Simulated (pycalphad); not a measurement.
Effect of Ti content in Ta-Ti

CALPHAD calculation (pycalphad, COST 507 light-alloy database (1999)), 1 atm. These are 1990s assessments: newer ones move some temperatures and phases. Amounts are mole fractions of atoms. Diffusion is slow at the low end, where real alloys seldom reach equilibrium.

```tsv
alloy	liquidus (K)	first solid	solidus (K)	phases at 800 K
Ta-2.908Ti (wt.%)	3129	bcc	2964	bcc 1.00
Ta-6.331Ti (wt.%)	2965	bcc	2739	bcc 1.00
Ta-10.41Ti (wt.%)	2805	bcc	2568	bcc 1.00
Ta-15.37Ti (wt.%)	2654	bcc	2434	bcc 0.86, hcp 0.14
Ta-53.65Ti (wt.%)	2158	bcc	2081	hcp 0.76, bcc 0.24
```
